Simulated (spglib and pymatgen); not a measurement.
Space group Pa-3 (No. 205); a = 12.272 Å, b = 12.272 Å, c = 12.272 Å, α = 90.00°, β = 90.00°, γ = 90.00°

```json
[
 {"atom": "Si", "site": "8c", "symmetry": ".3.", "x": "0.1312", "y": "0.1312", "z": "0.1312"},
 {"atom": "I", "site": "24d", "symmetry": "1", "x": "0.0093", "y": "0.2459", "z": "0.0234"},
 {"atom": "I", "site": "8c", "symmetry": ".3.", "x": "0.2459", "y": "0.2459", "z": "0.2459"}
]
```

Primitive lattice vectors (Å):
```
12.2723   0.0000   0.0000
 0.0000  12.2723   0.0000
 0.0000   0.0000  12.2723
```

Q: Compute the reciprocal basis b1, b2, b3 (a_i·b_j = 2π δ_ij).

A: rows in 1/Å:
```
0.5120  0.0000  0.0000
0.0000  0.5120  0.0000
0.0000  0.0000  0.5120
```

Zone volume 0.1342 Å⁻³.

Q: How many irreducible k-points remain of a Γ-centred 4×4×4 mesh, with time reversal?

A: 11 of 64.

Q: Which high-symmetry points and path would a band plot use?

A: This is not unique; one that fits is the path of Hinuma et al. (seekpath, lattice type cP1): Γ–X, X–M, M–Γ, Γ–R, R–X, R–M, M–X_1.

```csv
point,k1,k2,k3
Γ,0.0000,0.0000,0.0000
X,0.0000,0.5000,0.0000
M,0.5000,0.5000,0.0000
R,0.5000,0.5000,0.5000
X_1,0.5000,0.0000,0.0000
```

Structure: Materials Project mp-635441, relaxed with DFT. Worked out with spglib and pymatgen to 0.01 Å.
